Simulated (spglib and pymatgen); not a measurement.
**Sr2CuCO5 structure problem**

A powder of Sr₂CuCO₅ is tetragonal.

Simulated powder pattern, Fe Kα, λ = 1.93735 Å (kinematic, ideal powder, no thermal factors, no anomalous dispersion; the 18 strongest lines at most, above 1 %, up to 2θ = 90°):

```
2θ (°)  I/Imax (%)
------  ----------
14.54           33
28.47          8.5
40.70           48
41.33          100
43.44          3.8
49.56          3.3
50.95           17
53.78           20
58.93           28
60.81          7.5
61.04          6.3
66.72          4.5
74.51           35
75.78          8.7
83.86           10
88.15          7.6
89.78           11
89.98          3.0
```

Question: What lattice and cell parameters give these lines?

Answer: Centring I, a = b = 7.878 Å, c = 15.311 Å, α = β = γ = 90.00°. Lines: 14.54° (002), 28.47° (200), 40.70° (220), 41.33° (204), 43.44° (222), 49.56° (215)+(125), 50.95° (224), 53.78° (206), 58.93° (400), 60.81° (008), 61.04° (402), 66.72° (420)+(240), 74.51° (244)+(424), 75.78° (228), 83.86° (426)+(246), 88.15° (440), 89.78° (408), 89.98° (442). The structure behind the pattern has space group I-4 (No. 82); the lines alone need not fix it.

Coordinates from mp-1198030 of the Materials Project (computed, not measured). Worked out with spglib and pymatgen to 0.01 Å.
